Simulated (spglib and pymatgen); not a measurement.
The cell below is in an arbitrary setting: basis, origin, orientation and order of atoms are not standard.

```cif
data_Al8Y12
_chemical_formula_sum 'Al8 Y12'
_space_group_name_H-M_alt 'P 1'
_space_group_IT_number 1
_cell_length_a 7.67812
_cell_length_b 13.95086
_cell_length_c 8.23629
_cell_angle_alpha 53.816
_cell_angle_beta 90.000
_cell_angle_gamma 56.608
loop_
_space_group_symop_operation_xyz
  'x, y, z'
loop_
_atom_site_label
_atom_site_type_symbol
_atom_site_fract_x
_atom_site_fract_y
_atom_site_fract_z
_atom_site_occupancy
Al1 Al 0.01949 0.30468 0.83005 1
Al2 Al 0.25551 0.56866 0.06607 1
Al3 Al 0.65047 0.06866 0.83005 1
Al4 Al 0.41445 0.30468 0.83005 1
Al5 Al 0.25551 0.06866 0.83005 1
Al6 Al 0.65047 0.56866 0.06607 1
Al7 Al 0.41445 0.80468 0.59403 1
Al8 Al 0.01949 0.80468 0.59403 1
Y1 Y 0.08498 0.18667 0.33005 1
Y2 Y 0.68188 0.33977 0.52385 1
Y3 Y 0.53554 0.48611 0.83005 1
Y4 Y 0.53554 0.98611 0.23117 1
Y5 Y 0.98808 0.03357 0.13625 1
Y6 Y 0.98808 0.53357 0.83005 1
Y7 Y 0.13442 0.38723 0.42893 1
Y8 Y 0.08498 0.68667 0.33005 1
Y9 Y 0.58498 0.18667 0.33005 1
Y10 Y 0.58498 0.68667 0.33005 1
Y11 Y 0.13442 0.88723 0.83005 1
Y12 Y 0.68188 0.83977 0.83005 1
```

Q: What is the symmetry of this crystal? Give space group, standard cell and sites.

A: Tetragonal, point group 4/mmm, Pearson symbol tP20; the primitive cell holds 20 atoms. Sites, in one of the equivalent choices of origin:

Space group P4₂/mnm (No. 136); a = 8.236 Å, b = 8.236 Å, c = 7.678 Å, α = 90.00°, β = 90.00°, γ = 90.00°

```csv
atom,site,symmetry,x,y,z
Y,4d,-4..,0.0000,0.5000,0.2500
Y,4f,m.2m,0.1531,0.1531,0.0000
Y,4g,m.2m,0.2006,0.2006,0.5000
Al,8j,..m,0.3820,0.3820,0.1975
```

Coordinates from mp-16723 of the Materials Project (computed, not measured). Analysis: spglib and pymatgen, 0.01 Å.
